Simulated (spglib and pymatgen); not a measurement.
**LiFeF₄ in P2/c**

```cif
data_F8Fe2Li2
_chemical_formula_sum 'Li2 Fe2 F8'
_space_group_name_H-M_alt 'P2/c'
_space_group_IT_number 13
_space_group_name_Hall '-P 2yc'
_cell_length_a 5.52030
_cell_length_b 5.62480
_cell_length_c 5.47197
_cell_angle_alpha 90.000
_cell_angle_beta 118.116
_cell_angle_gamma 90.000
loop_
_atom_site_label
_atom_site_type_symbol
_atom_site_symmetry_multiplicity
_atom_site_Wyckoff_symbol
_atom_site_fract_x
_atom_site_fract_y
_atom_site_fract_z
_atom_site_occupancy
Li1 Li 2 f 0.50000 0.59474 0.25000 1
Fe1 Fe 2 e 0.00000 0.14351 0.75000 1
F1 F 4 g 0.20155 0.11606 0.52584 1
F2 F 4 g 0.27678 0.63230 0.45540 1
```

Task: Decompose the zone-centre vibrations into irreducible representations and say which are IR or Raman active.

Result: Point group 2/m, 12 atoms in the primitive cell, 36 modes. Γ = 8Ag + 10Bg + 8Au + 10Bu. Acoustic: Au + 2Bu. IR active: 7Au + 8Bu. Raman active: 8Ag + 10Bg. Silent: none. (Labels as in phonopy's character tables, standard setting.)

Coordinates from mp-2411702 of the Materials Project (computed, not measured). Analysis: spglib and pymatgen, 0.01 Å.
